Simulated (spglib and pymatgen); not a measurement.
Space group I4₁/amd, origin choice 1 (No. 141); a = b = 3.949 Å, c = 24.153 Å, α = β = γ = 90.00°

| atom | site | symmetry | x | y | z |
|---|---|---|---|---|---|
| Ti | 8e | 2mm. | 0.0000 | 0.0000 | 0.0780 |
| Al | 8e | 2mm. | 0.0000 | 0.0000 | 0.4136 |
| Al | 8e | 2mm. | 0.0000 | 0.0000 | 0.2500 |

### Question
What layers does a cut along (001) meet, and what is the surface unit cell?

### Answer
Surface mesh 3.949 Å × 3.949 Å, angle 90.0°, area 15.59 Å². The stacking repeats (up to a lateral shift) every 12.077 Å. Layers (atoms within 0.1 Å grouped), per mesh:

```tsv
layer	height (Å)	atoms	gap to next (Å)
1	0.00	Ti	0.20
2	0.20	Al	1.87
3	2.07	Al	0.20
4	2.27	Ti	1.88
5	4.15	Al2	1.88
6	6.04	Ti	0.20
7	6.24	Al	1.87
8	8.11	Al	0.20
9	8.31	Ti	1.88
10	10.19	Al2	1.88
```

The structure is the DFT-relaxed one (GGA, GGA+U or r2SCAN) of Materials Project entry mp-567705. Worked out with spglib and pymatgen to 0.01 Å.
